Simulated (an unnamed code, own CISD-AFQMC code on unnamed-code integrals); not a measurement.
H4AlNSi, SMILES `N[Si][AlH2]` (lower singlet) (charge 0, multiplicity 1). This singlet lies 0.79 eV below the relaxed triplet at the level frozen-core CCSD(T)/cc-pVTZ // PBE0-D3(BJ)/def2-TZVP (unnamed code).

Cartesian coordinates (Å):
SMILES: [AlH2][Si]N
```xyz
7

N     -1.4943    -0.2583    -0.1068
Si    -0.4116    -1.5829     0.0397
Al     1.5210     0.0750     0.1189
H     -2.4924    -0.3984    -0.1806
H     -1.2530     0.7238    -0.1326
H      3.0933    -0.1669     0.2584
H      1.0370     1.6076     0.0029
```
Charge 0, spin multiplicity 1.

Frozen-core correlation energies in cc-pVDZ at a geometry from PBE0-D3(BJ)/def2-TZVP, on an HF energy of -587.58953 Ha (<S^2> = 0.00, restricted and unstable towards unrestricted orbitals). Wave-function levels are from the unnamed code, the walk from an own CISD-AFQMC code on the unnamed code integrals (time step 0.005/Ha, trial state from CCSD amplitudes, largest double 0.05).

```
level     correlation energy (mHa)
--------  ------------------------
MP2                         -321.5
CCSD                        -365.5
CCSD(T)                     -376.7
CCSDT(Q)                    -378.9
```

**Question.** What correlation energy does phaseless AFQMC give, and where does it lie among these levels?

**Answer.** -379.0 ± 0.4 mHa (one standard error). AFQMC minus each level: MP2 -57.5 mHa, CCSD -13.5 mHa, CCSD(T) -2.3 mHa, CCSDT(Q) -0.0 mHa.
